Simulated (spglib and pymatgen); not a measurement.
Space group Pnma (No. 62); a = 14.8206 Å, b = 10.1285 Å, c = 9.3659 Å, α = β = γ = 90.00°

```tsv
atom	site	symmetry	x	y	z
Rb	8d	1	0.1726	0.0038	0.9408
La	4c	.m.	0.0052	0.2500	0.4220
I	4c	.m.	0.1809	0.2500	0.6257
I	8d	1	0.0749	0.5451	0.3310
I	4c	.m.	0.0082	0.2500	0.0718
I	4c	.m.	0.2939	0.2500	0.1590
```

**Question.** How many optical modes are there at Γ, of which symmetry, and which show in IR and Raman spectra?

**Answer.** Point group mmm, 32 atoms in the primitive cell, 96 modes. Γ = 14Ag + 10B1g + 14B2g + 10B3g + 10Au + 14B1u + 10B2u + 14B3u. Acoustic: B1u + B2u + B3u. IR active: 13B1u + 9B2u + 13B3u. Raman active: 14Ag + 10B1g + 14B2g + 10B3g. Silent: 10Au. (Labels as in phonopy's character tables, standard setting.)

The structure is the DFT-relaxed one (GGA, GGA+U or r2SCAN) of Materials Project entry mp-1209667. Analysis: spglib and pymatgen, 0.01 Å.
